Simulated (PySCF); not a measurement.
Gas-phase reaction: 2 GaCl2 + GaF3 → 3 GaF + 2 Cl2

Energies from PySCF (xtb for GFN2), thermal terms from the rigid-rotor harmonic-oscillator model, ideal gas at 1 bar. † marks an energy on the PBE0/def2-TZVP geometry and frequencies; other levels use their own. CCSD(T) freezes the core. 6-31G* has spherical d functions here. Open shells (unrestricted): GaCl2 (multiplicity 2); the rest are closed-shell singlets. GFN2 has no spin-polarisation term. Ga: all electrons, no relativistic terms. GaCl2: computed as isolated molecules; such fragments, hydroxides, amides, oligomers or adducts are transient or little studied in the gas. CCSD(T) isn't extrapolated to the basis-set limit.

HF/6-31G* gives ΔH°(298 K) = 651 kJ.

### Question
What do r2SCAN/def2-TZVP†, CCSD(T)/def2-TZVPP†, GFN2-xTB give?

### Answer
r2SCAN/def2-TZVP†: 569 kJ; CCSD(T)/def2-TZVPP†: 546 kJ; GFN2-xTB: 181 kJ. For scale, ΔH°(298 K) is 651 kJ at this level, 486 kJ at ωB97M-V/def2-TZVP†, and runs from 181 to 660 kJ over the 20 levels computed († marks an energy on the PBE0/def2-TZVP geometry).
